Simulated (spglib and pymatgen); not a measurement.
Space group Fd-3m, origin choice 1 (No. 227); a = b = c = 11.4535 Å, α = β = γ = 90.00°

| atom | site | symmetry | x | y | z |
|---|---|---|---|---|---|
| Ti | 16c | .-3m | 0.1250 | 0.1250 | 0.1250 |
| Ti | 48f | 2.mm | 0.0000 | 0.0000 | 0.3163 |
| Cu | 32e | .3m | 0.3358 | 0.3358 | 0.3358 |

Task: Compute the powder pattern for Co Kα radiation (λ = 1.79026 Å).

Result: Simulated powder pattern, Co Kα, λ = 1.79026 Å (kinematic, ideal powder, no thermal factors, no anomalous dispersion; the 30 strongest lines at most, above 1 %, up to 2θ = 90°):

```
2θ (°)  I/Imax (%)          hkl
------  ----------  -----------
15.56           16        (111)
25.54          1.6        (220)
31.42          6.9        (222)
36.43          1.8        (400)
39.83          2.9        (331)
45.02           26        (422)
47.92          100  (511)+(333)
52.48           18        (440)
55.08          5.5        (531)
55.93           13        (442)
61.66          1.4        (533)
62.45          1.7        (622)
65.57          2.6        (444)
67.85          5.1  (711)+(551)
71.58          2.4        (642)
73.78          2.8  (731)+(553)
83.08           27  (660)+(822)
85.19          6.3  (555)+(751)
85.90          1.0        (662)
```

Structure: Materials Project mp-1192264, relaxed with DFT. By spglib and pymatgen, symprec 0.01 Å.
